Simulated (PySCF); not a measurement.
Gas-phase reaction: WO2Cl2 + F2O = WO3 + 2 ClF

Energies from PySCF (xtb for GFN2), thermal terms from the rigid-rotor harmonic-oscillator model, ideal gas at 1 bar. † marks an energy on the PBE0/def2-TZVP geometry and frequencies; other levels use their own. All species are closed-shell singlets. W: scalar-relativistic def2 core potential, no spin-orbit coupling. The harmonic model lacks anharmonicity and excited electronic states, which grow with temperature; levels with a mode under 35 cm⁻¹ are left out. Soft modes under 120 cm⁻¹ make the harmonic entropy rough for WO2Cl2.

| level | ΔE electronic, kJ | ΔH°(298 K), kJ | ΔS°(298 K), J/K | ΔG°(2500 K), kJ |
|---|---|---|---|---|
| BLYP/def2-TZVP† | 174 | 170 | 134 | -143 |
| GFN2-xTB | 246 | 239 | 144 | -108 |
| HF/def2-TZVP† | 201 | 197 | 134 | -115 |
| M06-2X/def2-TZVP† | 199 | 195 | 134 | -118 |
| LDA/def2-TZVP† | 233 | 229 | 134 | -84 |
ΔH° is lowest at BLYP/def2-TZVP† and highest at GFN2-xTB. No reference value is set beside these.
